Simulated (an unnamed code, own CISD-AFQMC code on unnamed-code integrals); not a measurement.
CH2OS, SMILES `O=CS` (O–C–S–H torsion 0°) (charge 0, multiplicity 1).

Z-matrix (Å, degrees):
```
C
O 1 1.1940
H 1 1.1055 2 123.49
S 1 1.7672 3 110.44 2 -180.00
H 4 1.3445 1 94.68 3 179.99
```
Charge 0, spin multiplicity 1.

Frozen-core energies in cc-pVDZ from the unnamed code at a geometry from PBE0-D3(BJ)/def2-TZVP; the HF reference has <S^2> = 0.00 and the T1 diagnostic is 0.017.

```
level    energy (Ha)
-------  -----------
HF        -511.42392
MP2       -511.87203
CCSD      -511.89579
CCSD(T)   -511.91179
```

Task: Estimate the energies of CCSDT, phaseless AFQMC, CISD trial (own CISD-AFQMC code on the unnamed code integrals; ±0.40 mHa) and CCSDT(Q), and give each level's difference from CCSDT(Q).

Result: 
```csv
level,energy (Ha),difference from CCSDT(Q) (mHa)
MP2,-511.87203,42.11
CCSD,-511.89579,18.35
CCSD(T),-511.91179,2.35
CCSDT,-511.91260,1.54
"phaseless AFQMC, CISD trial (own CISD-AFQMC code on the unnamed code integrals; ±0.40 mHa)",-511.91388,0.26
CCSDT(Q),-511.91414,0.00
```
